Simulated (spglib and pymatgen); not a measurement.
# Sn₂ClF₃: a form to analyse

An unreduced description of a crystal follows.

```cif
data_Cl4F12Sn8
_chemical_formula_sum 'Cl4 F12 Sn8'
_space_group_name_H-M_alt 'P 1'
_space_group_IT_number 1
_cell_length_a 11.02555
_cell_length_b 7.79624
_cell_length_c 11.02555
_cell_angle_alpha 90.000
_cell_angle_beta 60.000
_cell_angle_gamma 45.000
loop_
_space_group_symop_operation_xyz
  'x, y, z'
loop_
_atom_site_label
_atom_site_type_symbol
_atom_site_fract_x
_atom_site_fract_y
_atom_site_fract_z
_atom_site_occupancy
Cl1 Cl 0.72869 0.61223 0.05969 1
Cl2 Cl 0.22869 0.61223 0.57845 1
Cl3 Cl 0.74745 0.61223 0.55969 1
Cl4 Cl 0.20993 0.64975 0.07845 1
F1 F 0.97330 0.00917 0.44807 1
F2 F 0.71752 0.00917 0.20124 1
F3 F 0.47552 0.49839 0.70124 1
F4 F 0.48447 0.98683 0.44546 1
F5 F 0.72608 0.99205 0.94807 1
F6 F 0.23986 0.98683 0.43690 1
F7 F 0.73725 0.99205 0.69268 1
F8 F 0.22013 0.00917 0.94546 1
F9 F 0.98408 0.49839 0.19007 1
F10 F 0.47291 0.49839 0.19268 1
F11 F 0.48186 0.99205 0.93690 1
F12 F 0.23130 0.98683 0.69007 1
Sn1 Sn 0.42763 0.27214 0.21960 1
Sn2 Sn 0.52975 0.67002 0.41854 1
Sn3 Sn 0.72869 0.94130 0.38876 1
Sn4 Sn 0.08931 0.94130 0.88876 1
Sn5 Sn 0.22869 0.94130 0.24938 1
Sn6 Sn 0.86807 0.66254 0.74938 1
Sn7 Sn 0.22869 0.27214 0.91854 1
Sn8 Sn 0.72869 0.27214 0.71960 1
```

**Question.** What is the symmetry of this crystal? Give space group, standard cell and sites.

**Answer.** Cubic, point group 23, Pearson symbol cP24; the primitive cell holds 24 atoms. Sites, in one of the equivalent choices of origin:

Space group P2₁3 (No. 198); a = b = c = 7.796 Å, α = β = γ = 90.00°

| atom | site | symmetry | x | y | z |
|---|---|---|---|---|---|
| Sn | 4a | .3. | 0.5995 | 0.5995 | 0.5995 |
| Sn | 4a | .3. | 0.9303 | 0.9303 | 0.9303 |
| Cl | 4a | .3. | 0.2594 | 0.2594 | 0.2594 |
| F | 12b | 1 | 0.1178 | 0.8736 | 0.1290 |

Structure: Materials Project mp-29252, relaxed with DFT. Worked out with spglib and pymatgen to 0.01 Å.
